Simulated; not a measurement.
Breaking a bond: V(O)(OEt)3, SMILES CC[O][V](=[O])([O]CC)[O]CC. The V1–O19 bond (V1 also carries O, O, O; O19 carries C) is pulled apart rigidly from the PBE0/def2-SVP optimised geometry.

Method: unrestricted B3LYP/def2-SVP.

The batch members p0 to p7 hold the bond at 1.44, 1.55, 1.63, 1.71, 1.75, 1.80, 1.85, 1.97 Å.

Input:

Input for the program:
```yaml
# input.yaml
basis:
  gaussian: { orbitals: def2-svp }
hamiltonian:
  xc: b3lyp
batch:
  members: [p0.yaml, p1.yaml, p2.yaml, p3.yaml, p4.yaml, p5.yaml, p6.yaml, p7.yaml]

# p4.yaml, one of the 8 members of this batch
crystal:
  periodic: [false, false, false]
  atoms:
    - { symbol: V, position_ang: [0.0, 0.0, 0.0] }
    - { symbol: O, position_ang: [0.0, 1.47710395, -0.4801471] }
    - { symbol: O, position_ang: [1.43862544, -0.76410135, -0.62904659] }
    - { symbol: C, position_ang: [2.53760403, -0.35121652, -1.39387857] }
    - { symbol: C, position_ang: [3.81198988, -0.38472105, -0.57698] }
    - { symbol: H, position_ang: [2.62350591, -1.0301428, -2.26187786] }
    - { symbol: H, position_ang: [2.35672195, 0.66612815, -1.78906326] }
    - { symbol: H, position_ang: [3.98854184, -1.393451, -0.17509406] }
    - { symbol: H, position_ang: [4.67516263, -0.10176811, -1.19899593] }
    - { symbol: H, position_ang: [3.75181219, 0.31641526, 0.26942695] }
    - { symbol: O, position_ang: [-1.43835013, -0.77166471, -0.61898275] }
    - { symbol: C, position_ang: [-2.51184773, -0.38265557, -1.4314763] }
    - { symbol: C, position_ang: [-2.45879742, -1.08005124, -2.77430816] }
    - { symbol: H, position_ang: [-3.44821653, -0.64034985, -0.90392115] }
    - { symbol: H, position_ang: [-2.50108152, 0.7155125, -1.56425904] }
    - { symbol: H, position_ang: [-2.46347164, -2.17245635, -2.644397] }
    - { symbol: H, position_ang: [-3.32835762, -0.79873624, -3.38816083] }
    - { symbol: H, position_ang: [-1.54500336, -0.80282863, -3.32147961] }
    - { symbol: O, position_ang: [0.0, 0.0, 1.75] }
    - { symbol: C, position_ang: [0.06031272, 0.97671042, 2.7528522] }
    - { symbol: C, position_ang: [1.38294151, 0.92248015, 3.48799809] }
    - { symbol: H, position_ang: [-0.0964236, 1.97804826, 2.30953046] }
    - { symbol: H, position_ang: [-0.77340637, 0.79469244, 3.4552009] }
    - { symbol: H, position_ang: [2.21899013, 1.13437283, 2.80404308] }
    - { symbol: H, position_ang: [1.40313267, 1.66713189, 4.29865726] }
    - { symbol: H, position_ang: [1.54252794, -0.07365121, 3.92673892] }
total_charge: 0
magnetization:
  spin_polarized: true
```

Lines of the output on each member:

```
Member 1: Total energy: -40332.71733996 eV, -1482.2000237457 hartree
Member 0: Total energy: -40331.03622717 eV, -1482.1382439901 hartree
Member 2: Total energy: -40333.32218047 eV, -1482.2222512248 hartree
Member 3: Total energy: -40333.58400586 eV, -1482.2318731302 hartree
Member 4: Total energy: -40333.62244177 eV, -1482.2332856239 hartree
Member 5: Total energy: -40333.60601645 eV, -1482.2326820045 hartree
Member 6: Total energy: -40333.53397632 eV, -1482.2300345786 hartree
Member 7: Total energy: -40333.21123684 eV, -1482.2181741215 hartree
```

The unrestricted determinant behind UKS-B3LYP is spin-contaminated at 2.54 to 5.03 Å (<S²> up to 1.0, against 0.00 for a pure singlet).
